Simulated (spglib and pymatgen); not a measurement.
Film: ScZnPd, Cmcm (No. 63), a = 4.2931 Å, b = 9.1177 Å, c = 5.2514 Å, α = β = γ = 90.00°.

Substrate: AlN, P6₃mc (No. 186), a = b = 3.1286 Å, c = 5.0170 Å, α = β = 90.00°, γ = 120.00°; face (110).

Find a small coincidence cell for low-index faces of ScZnPd on AlN (110), and its misfit.

Several could match; the one computed here: lattice matching after Zur and McGill, cells up to 250 Å², about 3 % in length and 1 % in angle, strain as put on the film; geometry alone, chemistry at the interface ignored.

```csv
film face,film meshes,substrate meshes,area (Å²),side 1 (Å),side 2 (Å),angle (°),strain 1 (%),strain 2 (%)
(100),none,–,–,–,–,–,–,–
(010),none,–,–,–,–,–,–,–
(001),11,8,217.5,5.02,43.35,90.0,-0.4,+1.5
(110),6,6,163.1,10.03,17.01,72.8,-0.4,+2.9
```

AlN: The structure is the DFT-relaxed one (GGA, GGA+U or r2SCAN) of Materials Project entry mp-661.

Structure: Materials Project mp-1071720, relaxed with DFT. Worked out with spglib and pymatgen to 0.01 Å.
